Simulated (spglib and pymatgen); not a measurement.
## Tm₁₂In₂Fe₃ structure problem

A powder of Tm12In2Fe3 is tetragonal.

Simulated powder pattern, Cu Kα, λ = 1.54184 Å (kinematic, ideal powder, no thermal factors, no anomalous dispersion; the 18 strongest lines at most, above 1 %, up to 2θ = 90°):

| 2θ (°) | I/Imax (%) |
|---|---|
| 26.33 | 9.5 |
| 29.57 | 28 |
| 30.06 | 26 |
| 32.62 | 100 |
| 35.13 | 35 |
| 35.55 | 45 |
| 37.58 | 41 |
| 42.40 | 6.8 |
| 54.20 | 13 |
| 56.34 | 15 |
| 56.92 | 12 |
| 59.67 | 8.6 |
| 59.84 | 14 |
| 60.40 | 15 |
| 61.24 | 8.9 |
| 64.71 | 9.2 |
| 72.85 | 9.8 |
| 88.15 | 9.9 |

What lattice and cell parameters give these lines?

Centring I, a = b = 9.5730 Å, c = 9.3835 Å, α = β = γ = 90.00°. Lines: 26.33° (220), 29.57° (301), 30.06° (103), 32.62° (222), 35.13° (321), 35.55° (213), 37.58° (400), 42.40° (402), 54.20° (440), 56.34° (503)+(433), 56.92° (305), 59.67° (532), 59.84° (523), 60.40° (325), 61.24° (620), 64.71° (622), 72.85° (633), 88.15° (228). The structure behind the pattern has space group I4/mmm (No. 139); the lines alone need not fix it.

Structure: Materials Project mp-1208192, relaxed with DFT. Analysis: spglib and pymatgen, 0.01 Å.
